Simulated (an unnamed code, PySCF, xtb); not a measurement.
Dimer: FH2Sb (SMILES [F][SbH2]) (first 4 atoms) with FH2Sb (SMILES [F][SbH2]); geometry from B3LYP-D3(BJ)/def2-TZVP, rigid monomers moved along the line of their centres of mass till F1···Sb6 is 4.00 Å.
(charge 0, multiplicity 1):
| atom | x (Å) | y (Å) | z (Å) |
|---|---|---|---|
| F | 1.0039 | -0.0292 | 0.9128 |
| Sb | -0.7070 | -0.0093 | -0.0477 |
| H | -1.1484 | -1.5950 | 0.4409 |
| H | 0.0398 | -0.6568 | -1.4681 |
| F | -0.7146 | 0.0714 | 3.9550 |
| Sb | 0.9617 | -0.2932 | 4.9074 |
| H | 1.0817 | -1.9105 | 4.3434 |
| H | 0.0945 | -0.8450 | 6.2995 |

Monomers are frozen at their geometry in the pair; levels with a basis set take the counterpoise correction. Rows marked so take none.

Cores are frozen in the correlated methods. Filled d and f shells under p-block atoms count as core. CBS: X⁻³ extrapolation of the correlation energy, Hartree–Fock from the larger set. Rows in 3-21G, STO-3G carry no dispersion term and start afresh at each structure; the Pople sets are all-electron and without relativity.

Codes used: unnamed code; PySCF for 3-21G rows, STO-3G rows, the dispersion terms; xtb for the GFN methods. Values without a source in brackets are computed. In def2 rows elements past Kr take small-core potentials, without spin–orbit coupling.

```json
[
 {"level": "GFN2-xTB", "interaction energy (meV)": "-160.5"},
 {"level": "HF/STO-3G (no counterpoise)", "interaction energy (meV)": "-33.1"},
 {"level": "r2SCAN/def2-TZVPPD", "interaction energy (meV)": "-109.5"},
 {"level": "r2SCAN-D3(BJ)/def2-TZVPPD", "interaction energy (meV)": "-127.3"},
 {"level": "B3LYP/3-21G (no counterpoise)", "interaction energy (meV)": "___"},
 {"level": "PBE0-D4/def2-TZVPPD", "interaction energy (meV)": "___"},
 {"level": "MP2/CBS(def2-SVPD, def2-TZVPPD)", "interaction energy (meV)": "-125.0"},
 {"level": "CCSD/def2-SVPD", "interaction energy (meV)": "-128.2"},
 {"level": "MP2/CBS(def2-SVPD, def2-TZVPPD) + ΔCCSD(T)/def2-SVPD", "interaction energy (meV)": "-128.3"}
]
```

Q: What belongs in the gaps?

A: 
- B3LYP/3-21G (no counterpoise), interaction energy (meV): -225.2
- PBE0-D4/def2-TZVPPD, interaction energy (meV): -140.3
